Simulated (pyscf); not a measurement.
A first-order saddle from PySCF, ωB97X-D3(BJ)/def2-SVP:

```xyz
9

C      0.5749    -0.0669    -0.1320
O     -1.0062     0.6430     0.0904
C     -1.9123     0.0104    -0.7183
O     -3.0718     0.2801    -0.7809
H      0.4887    -1.1180     0.1627
H      0.8440     0.0943    -1.1811
H      1.1569     0.5383     0.5679
H     -1.4314    -0.7933    -1.3158
H     -1.7569     1.5467     0.7057
```
Charge 0, spin multiplicity 2.

Surface: doublet, charge 0. Lowest wavenumbers (cm⁻¹): 2182i, 126, 138, 292, 410.

### Question
Which two sides does it connect, and which bonds change?

### Answer
H₃C–O–CH=O (SMILES COC=O) + H• (SMILES [H]) ⇌ CH₃• (SMILES [CH3]) + O=CH–OH (SMILES O=CO), a substitution at O read from left to right: C–O broken and H–O formed. At ωB97M-D3(BJ)/def2-TZVP it lies +1.70 eV from the left side and +2.65 eV from the right (each side as separated species at their lowest minima found). The same reactants have a lower exit, to CH₄ + •O–CH=O (barrier +1.13 eV at ωB97M-D3(BJ), against +1.70 eV here). H₃C–O–CH=O lies 0.74 eV over its isomer H₃C–C(=O)–OH, and others may lie lower still (electronic energy, ωB97M-D3(BJ)). This is the saddle that the search found; another between the same sides may lie lower. The angle at the attacked O is 148°.
